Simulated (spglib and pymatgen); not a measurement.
**Tb₄(FeB₂)₃ in R-3m**

```cif
data_B18Fe9Tb12
_chemical_formula_sum 'Tb12 Fe9 B18'
_space_group_name_H-M_alt 'R-3m :H'
_space_group_IT_number 166
_space_group_name_Hall '-R 3 2"'
_cell_length_a 5.33091
_cell_length_b 5.33091
_cell_length_c 22.01506
_cell_angle_alpha 90.000
_cell_angle_beta 90.000
_cell_angle_gamma 120.000
loop_
_atom_site_label
_atom_site_type_symbol
_atom_site_symmetry_multiplicity
_atom_site_Wyckoff_symbol
_atom_site_fract_x
_atom_site_fract_y
_atom_site_fract_z
_atom_site_occupancy
Tb1 Tb 6 c 0.00000 0.00000 0.25556 1
Tb2 Tb 6 c 0.00000 0.00000 0.41218 1
Fe1 Fe 3 a 0.00000 0.00000 0.00000 1
Fe2 Fe 6 c 0.00000 0.00000 0.11348 1
B1 B 18 g 0.33272 0.33272 0.50000 1
```

### Question
Decompose the zone-centre vibrations into irreducible representations and say which are IR or Raman active.

### Answer
Point group -3m, 13 atoms in the primitive cell, 39 modes. Γ = 4A1g + 2A2g + 6Eg + A1u + 6A2u + 7Eu. Acoustic: A2u + Eu. IR active: 5A2u + 6Eu. Raman active: 4A1g + 6Eg. Silent: 2A2g + A1u. (Labels as in phonopy's character tables, standard setting.)

### Question
Which tensor components does the point group allow?

### Answer
- Point group: -3m
- Centre of inversion: yes
- Chiral (Sohncke) group: no
- Spontaneous polarisation: forbidden
- Dielectric tensor: 2 independent; non-zero ε11, ε22, ε33
- Piezoelectric tensor: all zero
- Elastic tensor: 6 independent; non-zero C11, C12, C13, C14, C22, C23, C24, C33, C44, C55, C56, C66

(Cartesian frame: a along x, b in the xy plane; Voigt indices.)

Coordinates from mp-1104685 of the Materials Project (computed, not measured). Analysis: spglib and pymatgen, 0.01 Å.
